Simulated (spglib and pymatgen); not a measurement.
```cif
data_As4ClKO6
_chemical_formula_sum 'K1 As4 Cl1 O6'
_space_group_name_H-M_alt 'P6/mmm'
_space_group_IT_number 191
_space_group_name_Hall '-P 6 2'
_cell_length_a 5.25328
_cell_length_b 5.25328
_cell_length_c 8.94579
_cell_angle_alpha 90.000
_cell_angle_beta 90.000
_cell_angle_gamma 120.000
loop_
_atom_site_label
_atom_site_type_symbol
_atom_site_symmetry_multiplicity
_atom_site_Wyckoff_symbol
_atom_site_fract_x
_atom_site_fract_y
_atom_site_fract_z
_atom_site_occupancy
K1 K 1 b 0.00000 0.00000 0.50000 1
As1 As 4 h 0.33333 0.66667 0.20445 1
Cl1 Cl 1 a 0.00000 0.00000 0.00000 1
O1 O 6 i 0.50000 0.50000 0.31415 1
```

Q: Decompose the zone-centre vibrations into irreducible representations and say which are IR or Raman active.

A: Point group 6/mmm, 12 atoms in the primitive cell, 36 modes. Γ = 2A1g + 2B1g + B2g + 3E1g + 2E2g + 4A2u + B1u + 2B2u + 5E1u + 2E2u. Acoustic: A2u + E1u. IR active: 3A2u + 4E1u. Raman active: 2A1g + 3E1g + 2E2g. Silent: 2B1g + B2g + B1u + 2B2u + 2E2u. (Labels as in phonopy's character tables, standard setting.)

Structure: Materials Project mp-556233, relaxed with DFT. Analysis: spglib and pymatgen, 0.01 Å.
